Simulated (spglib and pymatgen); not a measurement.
# BaTb₂PdO₅: a form to analyse

```cif
data_Ba2O10Pd2Tb4
_chemical_formula_sum 'Ba2 Tb4 Pd2 O10'
_space_group_name_H-M_alt 'P4/mbm'
_space_group_IT_number 127
_space_group_name_Hall '-P 4 2ab'
_cell_length_a 6.61165
_cell_length_b 6.61165
_cell_length_c 5.93167
_cell_angle_alpha 90.000
_cell_angle_beta 90.000
_cell_angle_gamma 90.000
loop_
_atom_site_label
_atom_site_type_symbol
_atom_site_symmetry_multiplicity
_atom_site_Wyckoff_symbol
_atom_site_fract_x
_atom_site_fract_y
_atom_site_fract_z
_atom_site_occupancy
Ba1 Ba 2 a 0.00000 0.00000 0.00000 1
Tb1 Tb 4 h 0.17404 0.32596 0.50000 1
Pd1 Pd 2 d 0.00000 0.50000 0.00000 1
O1 O 2 b 0.50000 0.50000 0.50000 1
O2 O 8 k 0.35948 0.14052 0.25918 1
```

Question: With the formal charges Ba +2, Tb +3, Pd +2, O -2, give the electrostatic site potentials and the Ewald energy per formula unit.

Answer: Ewald energy -235.79 eV per BaTb2PdO5 (-22750 kJ/mol). Potentials: Ba (2a) -17.17 V, Tb (4h) -30.86 V, Pd (2d) -23.60 V, O (2b) 18.76 V, O (8k) 20.92 V (zero of potential: the cell average). This is the point-charge term alone, without repulsion, polarisation or covalency.

Structure: Materials Project mp-9760, relaxed with DFT. (spglib and pymatgen; tolerance 0.01 Å.)
